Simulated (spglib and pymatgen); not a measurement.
**Sb$_{3}$O$_{7}$F in Cmmm**

Space group Cmmm (No. 65); a = 6.489 Å, b = 10.997 Å, c = 3.835 Å, α = β = γ = 90.00°

```tsv
atom	site	symmetry	x	y	z
Sb	2a	mmm	0.0000	0.0000	0.0000
Sb	4i	m2m	0.0000	0.3038	0.0000
O	8p	..m	0.1908	0.1467	0.0000
O	2d	mmm	0.5000	0.5000	0.5000
O	4j	m2m	0.5000	0.1858	0.5000
F	2b	mmm	0.0000	0.5000	0.0000
```

Q: Do the factor-group analysis of the Γ-point phonons.

A: Point group mmm, 11 atoms in the primitive cell, 33 modes. Γ = 4Ag + 4B1g + B2g + 3B3g + Au + 6B1u + 7B2u + 7B3u. Acoustic: B1u + B2u + B3u. IR active: 5B1u + 6B2u + 6B3u. Raman active: 4Ag + 4B1g + B2g + 3B3g. Silent: Au. (Labels as in phonopy's character tables, standard setting.)

Q: Can this crystal be polar, piezoelectric or chiral, and how many independent tensor components has it?

A: 
```
Property                                                                               Result
------------------------  -------------------------------------------------------------------
Point group                                                                               mmm
Centre of inversion                                                                       yes
Chiral (Sohncke) group                                                                     no
Spontaneous polarisation                                                            forbidden
Dielectric tensor                                       3 independent; non-zero ε11, ε22, ε33
Piezoelectric tensor                                                                 all zero
Elastic tensor            9 independent; non-zero C11, C12, C13, C22, C23, C33, C44, C55, C66
```

(Cartesian frame: a along x, b in the xy plane; Voigt indices.)

The structure is the DFT-relaxed one (GGA, GGA+U or r2SCAN) of Materials Project entry mp-753495. By spglib and pymatgen, symprec 0.01 Å.
